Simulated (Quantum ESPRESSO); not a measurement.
**K₂LiTlF₆ (changed cell): field gradients at the nuclei**

```xyz
10
Lattice="0.0000 4.3074 4.1795 4.3074 0.0000 4.1795 4.3074 4.3074 0.0000" Properties=species:S:1:pos:R:3 pbc="T T T"
K      6.4611     6.4611     6.2692
K      2.1537     2.1537     2.0897
Li     4.3074     4.3074     4.1795
Tl     0.0000     0.0000     0.0000
F      2.1918     4.3074     4.1795
F      6.4230     4.3074     4.1795
F      4.3074     2.1918     4.1795
F      4.3074     6.4230     4.1795
F      4.3074     4.3074     2.1787
F      4.3074     4.3074     6.1802
```
The cell was made here from a computed Materials Project entry: strained by -2 % along the cube axis and by +1 % across it, atoms relaxed (PBE without dispersion, pw.x of a modified build of Quantum ESPRESSO, symmetry kept). The parent is K2LiTlF6 in Fm-3m; whether this form has been observed was not checked. Stability against distortions was not tested.

Computed: field gradients by PBE PAW (JTH datasets; density from pw.x of Quantum ESPRESSO, gradients reconstructed from it by a script), 22.5 Ha, k-mesh 5×5×5 through Γ.

```csv
site,site symmetry,Vzz (10²¹ V/m²),η_Q,∣C_Q∣ (MHz)
"K (atoms 1, 2)",-4m2,under 0.2,–,under 0.27 (³⁹K)
Li (atom 3),4/mmm,under 0.2,–,under 0.19 (⁷Li)
Tl (atom 4),4/mmm,-1.36,0.00,–
"F1 (atoms 5, 6, 7, 8)",m2m,10.41,0.03,–
"F2 (atoms 9, 10)",4mm,10.65,0.00,–
```

Quadrupole moments taken as inputs (sizes, barn, from the tables of PySCF and pymatgen): ³⁹K 0.0585, ⁷Li 0.0401.

Convention: |Vzz| is the largest principal value, η_Q = (Vxx − Vyy)/Vzz, |C_Q| = |eQVzz/h|. Cores are frozen. Against all-electron runs on small test molecules, this scheme's |Vzz| missed by −6 to +4 % (−29 % in KF) on F. Tl had no test against all-electron runs. Spin–orbit coupling is left out, a limit on Tl.
